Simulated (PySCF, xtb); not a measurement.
(Z)-4-aminobut-2-enenitrile (C4H6N2), SMILES N#C/C=C\CN.

xtb with GFN2-xTB at its own geometry gives an orbital gap of 2.96 eV and a dipole moment of 2.88 D.

Coordinates come from a B3LYP-D3(BJ)/def2-SVP optimisation. Other conformers were not sampled.

Task: What does B3LYP/def2-TZVP (PySCF) give? (An estimate is asked for; the answer gives what the named calculation found.)

Result: gap 5.52 eV (levels -7.24 and -1.72 eV), dipole 3.26 D.
